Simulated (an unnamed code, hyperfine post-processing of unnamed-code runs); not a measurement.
# KCrF6: paramagnetic NMR shifts, part 2 of 2

Wanted: contact shifts and dipolar anisotropies of 19F and 39K in paramagnetic KCrF6 at 320 K.

DFT, PBEsol+U, plane-wave PAW, default files, collinear spin, scalar-relativistic.

So far. Step 2 (All moments parallel): Spin density in the ac plane at fractional y = 0.000, with atoms of K within 0.2 Å of it.

### 3. Spin flips

Above the ordering point the moments are not free: their couplings set the Weiss constant, which scales every shift. Reversing one ion measures these couplings, and shows at once how much of each shift that ion sends.

Contents of input.yaml:

```yaml
crystal:
  lattice:
    - [3.64952699, 2.10705539, 2.36799397]
    - [-3.64952699, 2.10705539, 2.36799397]
    - [0.0, -8.42822156, 4.73598794]
  atoms:
    - { symbol: Cr, position: [0.5, 0.5, 0.25], spin: -0.9 }
    - { symbol: Cr, position: [0.5, 0.5, 0.75], spin: 0.9 }
    - { symbol: K, position: [0.0, 0.0, 0.0] }
    - { symbol: K, position: [0.0, 0.0, 0.5] }
    - { symbol: F, position: [0.210366701, 0.5811534183, 0.1380290767] }
    - { symbol: F, position: [0.210366701, 0.5811534183, 0.6380290767] }
    - { symbol: F, position: [0.4188411199, 0.7239329826, 0.394810167] }
    - { symbol: F, position: [0.4188411199, 0.7239329826, 0.894810167] }
    - { symbol: F, position: [0.723953626, 0.7896370747, 0.2094261139] }
    - { symbol: F, position: [0.723953626, 0.7896370747, 0.7094261139] }
    - { symbol: F, position: [0.789633299, 0.4188465817, 0.3619709233] }
    - { symbol: F, position: [0.789633299, 0.4188465817, 0.8619709233] }
    - { symbol: F, position: [0.276046374, 0.2103629253, 0.2905738861] }
    - { symbol: F, position: [0.276046374, 0.2103629253, 0.7905738861] }
    - { symbol: F, position: [0.5811588801, 0.2760670174, 0.105189833] }
    - { symbol: F, position: [0.5811588801, 0.2760670174, 0.605189833] }
magnetization:
  spin_polarized: true
kpoints:
  mp_grid: { grid: [5, 5, 3] }
scf:
  lower_state_search: "off"
  occupations: { method: fermi_dirac, width: 0.02 }
hamiltonian:
  xc: pbesol
  hubbard: [{ species: Cr, l: d, u_eff: 3.7 }]
output:
  efg:
    contact_densities: true
    quadrupole_moments_barn: { Cr: -0.15, K: 0.0603 }
  forces: false
```

Run with:

```bash
> dft run input.yaml --threads 4 --pin off --max-ram 8192MiB --backend cpu --events-out ev --progress --plain --runs-dir out
```

Log:

```text
[a pick of lines, long numbers rounded; other set-up, energy and force rows are left out]
[...]
atom   1  Cr V_zz =   -11.883219   η = 0.0320   by run symmetry: allowed   C_q = +43.1002 MHz
[...]
atom   2  Cr V_zz =   -11.883219   η = 0.0320   by run symmetry: allowed   C_q = +43.1002 MHz
[...]
atom   3  K  V_zz =    +0.728300   η = 0.0067   by run symmetry: allowed   C_q = +1.0619 MHz
[...]
atom   4  K  V_zz =    +0.728300   η = 0.0067   by run symmetry: allowed   C_q = +1.0619 MHz
[...]
atom   5  F  V_zz =    +9.461978   η = 0.4592   by run symmetry: allowed
[...]
atom   6  F  V_zz =    +9.461978   η = 0.4592   by run symmetry: allowed
[...]
atom   7  F  V_zz =    +9.457466   η = 0.4586   by run symmetry: allowed
[...]
atom   8  F  V_zz =    +9.457466   η = 0.4586   by run symmetry: allowed
[...]
atom   9  F  V_zz =    +9.446311   η = 0.4460   by run symmetry: allowed
[...]
atom  10  F  V_zz =    +9.446311   η = 0.4460   by run symmetry: allowed
[...]
atom  11  F  V_zz =    +9.461978   η = 0.4592   by run symmetry: allowed
[...]
atom  12  F  V_zz =    +9.461978   η = 0.4592   by run symmetry: allowed
[...]
atom  13  F  V_zz =    +9.446311   η = 0.4460   by run symmetry: allowed
[...]
atom  14  F  V_zz =    +9.446311   η = 0.4460   by run symmetry: allowed
[...]
atom  15  F  V_zz =    +9.457466   η = 0.4586   by run symmetry: allowed
[...]
atom  16  F  V_zz =    +9.457466   η = 0.4586   by run symmetry: allowed
[...]
Occupation matrices written to <dir>
```

The job ended after 28 s (4 threads of Arm Neoverse V1, shared host; peak memory 1.5 GiB; 1.8 min of CPU time).

The parallel state has -19334.6026 eV at zero smearing. Each flip reverses one ion with all its periodic images. It gives an energy and, by half the change of the contact field, the share of that set of ions in each shift at 320 K (ppm; atoms of one site can get unlike shares):

```
atom reversed  energy (eV)  change (meV)                    F    K
          Cr1  -19334.6024           0.2  -22 to 99, 6 values  296
```

In mean-field theory Θ = ΔE (S + 1) / (6 S k_B): Θ = 1 K. Couplings between an ion and its own images are missing, and in this cell images lie no farther than 1.2 times the shortest distance between magnetic ions, so couplings that may matter are lost and this Θ is not relied on. Θ = 0 is used for the shifts.

### 4. Cost against result

Spin transfer to the ligands hangs on how far the functional delocalises the open shell, so other levels show how much the fields depend on it.

Contact fields (T) with all moments parallel; times on 4 threads of Arm Neoverse V1, shared host. Each level takes the cutoff that its files ask for.

```
              level  moment (μB)  time       F      K
PBEsol +U Cr 3.7 eV         2.00  78 s  0.0362  0.282
PBEsol (gap closed)         2.00  53 s  0.0913  0.217
             r2SCAN         2.00  91 s   0.279  0.289
```

### 5. Shifts at temperature

The shift is δ = B · g μB (S + 1) / (3 k_B (T − Θ)) with g = 2; at 320 K and Θ = 0 K one tesla gives 2099 ppm. The anisotropy is a sum over point dipoles on the Cr ions, scaled alike; on atoms bound to Cr, spin in their own p shell adds an anisotropy that this leaves out.

```
site  nucleus  δ_iso (ppm)  reduced anisotropy (ppm)  asymmetry
   F      19F           76                       674       0.09
   K      39K          593                        75       0.00
```

The reduced anisotropy is δ_zz − δ_iso, with zz the principal value farthest from δ_iso. The Weiss constant adds its own doubt: exchange couplings from semilocal functionals with a U can miss even their sign, and a Θ lower by 100 K would lower every shift by 24 %.

19F MAS at 9.4 T (376.7 MHz), 20 kHz, 320 K; contact and dipolar shift alone, no orbital or quadrupolar part; lines under 1.5 % of the strongest are left out. Lines of the NMR spectrum (strongest = 100):

```
position (ppm)     label  intensity
        -401.7      F -9        2.4
        -348.6      F -8        7.6
        -295.6      F -7         25
        -242.5      F -6         70
        -189.4      F -5        100
        -136.3      F -4         73
         -83.2      F -3         54
         -30.1      F -2         21
          23.0      F -1         30
          76.1  F centre         36
         129.2      F +1         35
         182.2      F +2         24
         235.3      F +3         22
         288.4      F +4         31
         341.5      F +5         22
         394.6      F +6         26
         447.7      F +7         16
         500.8      F +8         23
         553.9      F +9         26
         607.0     F +10         24
         660.0     F +11         17
         713.1     F +12         10
         766.2     F +13        4.8
         819.3     F +14        2.0
```

### 6. Outcome

```yaml
spin_of_cr: 0.50
weiss_constant_mean_field_rough_not_used: 1 K
19f_contact_shift_at_320_k_theta_0_k: 76 ppm
39k_contact_shift_at_320_k_theta_0_k: 593 ppm
```

In words: At 320 K the Cr moments shift 19F on F by 76 ppm and 39K on K by 593 ppm, scaled with a pure Curie law. No measured Weiss constant is at hand, and the one from single flips is too rough to scale with, so the shifts are given for a pure Curie law; each 30 K of Θ would move them by about 9 %. Over the levels shown that keep the moment and carry no mark, the field at F runs from 0.0362 T (PBEsol +U Cr 3.7 eV) to 0.279 T (r2SCAN). 2 further runs of this session (trial settings, or flips that did not finish) are not shown. All this holds only well above the ordering temperature and the strongest exchange, neither of which is computed. The orbital (chemical) shift and the pseudocontact shift from g anisotropy are not included. For anions bound to the magnetic ion the point-dipole anisotropy lacks the spin in their own p orbitals, and their lines are broad and relax fast. On F total and valence fields differ by over a quarter of the total (by up to 5.5 times the total); that core part hangs on the functional and on the program's treatment of the cores, and where it exceeds the total neither size nor sign of the shift is settled. The dipole sum is for a spherical crystallite; bulk susceptibility, which broadens real lines, and quadrupolar couplings are left out.

[Logs are printed without paths, hosts, clocks, repeated set-up lines and the standing remarks that a program may print on its own settings, such as how far it seeks lower states.]

[Hosts, paths, dates, database ids (printed as entryN), source tags and the programs' standing remarks are cut or masked in the printed files.]
